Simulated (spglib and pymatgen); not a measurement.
Simulated powder pattern, Fe Kα, λ = 1.93735 Å (kinematic, ideal powder, no thermal factors, no anomalous dispersion; the 14 strongest lines at most, above 1 %, up to 2θ = 90°):

```
2θ (°)  I/Imax (%)
------  ----------
29.74           16
33.45           18
33.57           17
38.94           80
39.05           81
40.71          100
44.17           17
54.75           24
58.77           21
59.09           25
61.62           15
69.46           19
72.84           26
73.05           28
```

Problem. Which structure gives this pattern?
(A) Ba2NdTlCu2O7, Pmm2 (No. 25), a = 3.9290 Å, b = 12.8817 Å, c = 3.9482 Å, α = β = γ = 90.00°
(B) Ba2YTlCu2O7, P4/mmm (No. 123), a = b = 3.8782 Å, c = 12.8104 Å, α = β = γ = 90.00°
(C) Ba2NdNb(CuO4)2, P4/mmm (No. 123), a = b = 4.0021 Å, c = 12.1931 Å, α = β = γ = 90.00°

Solution. A, Ba2NdTlCu2O7, Pmm2 (No. 25), a = 3.9290 Å, b = 12.8817 Å, c = 3.9482 Å, α = β = γ = 90.00°

Other candidates: Ba2NdNb(CuO4)2, DFT-relaxed, Materials Project mp-10062; Ba2YTlCu2O7, DFT-relaxed, Materials Project mp-654374.

Structure: Materials Project mp-1228402, relaxed with DFT. By spglib and pymatgen, symprec 0.01 Å.
